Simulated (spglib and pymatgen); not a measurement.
**RbGeBr3 in Pna2₁**

```cif
data_Br12Ge4Rb4
_chemical_formula_sum 'Rb4 Ge4 Br12'
_space_group_name_H-M_alt 'Pna21'
_space_group_IT_number 33
_space_group_name_Hall 'P 2c -2n'
_cell_length_a 8.26689
_cell_length_b 7.62829
_cell_length_c 11.30344
_cell_angle_alpha 90.000
_cell_angle_beta 90.000
_cell_angle_gamma 90.000
loop_
_atom_site_label
_atom_site_type_symbol
_atom_site_symmetry_multiplicity
_atom_site_Wyckoff_symbol
_atom_site_fract_x
_atom_site_fract_y
_atom_site_fract_z
_atom_site_occupancy
Rb1 Rb 4 a 0.08636 0.46652 0.24969 1
Ge1 Ge 4 a 0.03405 0.98246 0.02050 1
Br1 Br 4 a 0.28822 0.17060 0.03939 1
Br2 Br 4 a 0.31780 0.20284 0.46640 1
Br3 Br 4 a 0.00602 0.92038 0.23923 1
```

**Question.** How many optical modes are there at Γ, of which symmetry, and which show in IR and Raman spectra?

**Answer.** Point group mm2, 20 atoms in the primitive cell, 60 modes. Γ = 15A1 + 15A2 + 15B1 + 15B2. Acoustic: A1 + B1 + B2. IR active: 14A1 + 14B1 + 14B2. Raman active: 14A1 + 15A2 + 14B1 + 14B2. Silent: none. (Labels as in phonopy's character tables, standard setting.)

**Question.** State what symmetry allows for the dielectric, piezoelectric and elastic tensors.

**Answer.** 
```
Item                                                                                    Value
------------------------  -------------------------------------------------------------------
Point group                                                                               mm2
Centre of inversion                                                                        no
Chiral (Sohncke) group                                                                     no
Spontaneous polarisation                                                allowed, components z
Dielectric tensor                                       3 independent; non-zero ε11, ε22, ε33
Piezoelectric tensor                          5 independent; non-zero d15, d24, d31, d32, d33
Elastic tensor            9 independent; non-zero C11, C12, C13, C22, C23, C33, C44, C55, C66
```

(Cartesian frame: a along x, b in the xy plane; Voigt indices.)

Structure: Materials Project mp-28558, relaxed with DFT. Analysis: spglib and pymatgen, 0.01 Å.
